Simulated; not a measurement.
MgS in P-6m2

```cif
data_MgS
_chemical_formula_sum 'Mg1 S1'
_space_group_name_H-M_alt 'P-6m2'
_space_group_IT_number 187
_space_group_name_Hall 'P -6 2'
_cell_length_a 3.59070
_cell_length_b 3.59070
_cell_length_c 3.29166
_cell_angle_alpha 90.000
_cell_angle_beta 90.000
_cell_angle_gamma 120.000
loop_
_atom_site_label
_atom_site_type_symbol
_atom_site_symmetry_multiplicity
_atom_site_Wyckoff_symbol
_atom_site_fract_x
_atom_site_fract_y
_atom_site_fract_z
_atom_site_occupancy
Mg1 Mg 1 a 0.00000 0.00000 0.00000 1
S1 S 1 f 0.66667 0.33333 0.50000 1
```

**Question.** Do the factor-group analysis of the Γ-point phonons.

**Answer.** Point group -6m2, 2 atoms in the primitive cell, 6 modes. Γ = 2E' + 2A2''. Acoustic: E' + A2''. IR active: E' + A2''. Raman active: E'. Silent: none. (Labels as in phonopy's character tables, standard setting.)

Cell and atoms are relaxed ones (r2SCAN, not spin-polarised, no dispersion term). This is a model phase: the elements were set into a structure type, and it need not exist. By spglib and pymatgen, symprec 0.01 Å.
